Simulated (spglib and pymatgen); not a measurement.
## Er(CoSi)2: a form to analyse

This cell was written in a non-standard basis with a shifted origin.

```xyz
5
Lattice="-2.1037 -5.0608 0.7344 2.4924 0.8201 2.7929 -4.1211 -6.6518 5.6309" Properties=species:S:1:pos:R:3 pbc="T T T"
Co    -3.9610    -9.5529     6.9253
Co    -1.9005    -6.2270     4.1098
Er    -4.1770    -8.3000     4.1211
Si    -5.7096   -10.7738     6.2152
Si    -2.6444    -5.8262     2.0269
```

Q: Reduce this cell to its standard setting and name the space group.

A: Tetragonal, point group 4/mmm, Pearson symbol tI10; the primitive cell holds 5 atoms. Sites, in one of the equivalent choices of origin:

Space group I4/mmm (No. 139); a = b = 3.832 Å, c = 9.640 Å, α = β = γ = 90.00°

```
atom  site  symmetry       x       y       z
----  ----  --------  ------  ------  ------
Er      2a     4/mmm  0.0000  0.0000  0.0000
Co      4d      -4m2  0.0000  0.5000  0.2500
Si      4e       4mm  0.0000  0.0000  0.3719
```

The structure is the DFT-relaxed one (GGA, GGA+U or r2SCAN) of Materials Project entry mp-3239. Worked out with spglib and pymatgen to 0.01 Å.
